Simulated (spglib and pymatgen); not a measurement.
**MnBiS2Cl in Pnma**

Space group Pnma (No. 62); a = 9.5064 Å, b = 3.8881 Å, c = 12.3999 Å, α = β = γ = 90.00°

```
atom  site  symmetry       x       y       z
----  ----  --------  ------  ------  ------
Mn      4c       .m.  0.4944  0.2500  0.2403
Bi      4c       .m.  0.1985  0.2500  0.9694
S       4c       .m.  0.2490  0.2500  0.3222
S       4c       .m.  0.0518  0.7500  0.1195
Cl      4c       .m.  0.0656  0.2500  0.6133
```

Generate every atomic position in the conventional cell.

20 atoms, in fractional coordinates:

```csv
atom,x,y,z
Mn,0.0056,0.7500,0.7403
Mn,0.4944,0.2500,0.2403
Mn,0.5056,0.7500,0.7597
Mn,0.9944,0.2500,0.2597
Bi,0.1985,0.2500,0.9694
Bi,0.3015,0.7500,0.4694
Bi,0.6985,0.2500,0.5306
Bi,0.8015,0.7500,0.0306
S,0.2490,0.2500,0.3222
S,0.2510,0.7500,0.8222
S,0.7490,0.2500,0.1778
S,0.7510,0.7500,0.6778
S,0.0518,0.7500,0.1195
S,0.4482,0.2500,0.6195
S,0.5518,0.7500,0.3805
S,0.9482,0.2500,0.8805
Cl,0.0656,0.2500,0.6133
Cl,0.4344,0.7500,0.1133
Cl,0.5656,0.2500,0.8867
Cl,0.9344,0.7500,0.3867
```

Structure: Materials Project mp-558130, relaxed with DFT. Worked out with spglib and pymatgen to 0.01 Å.
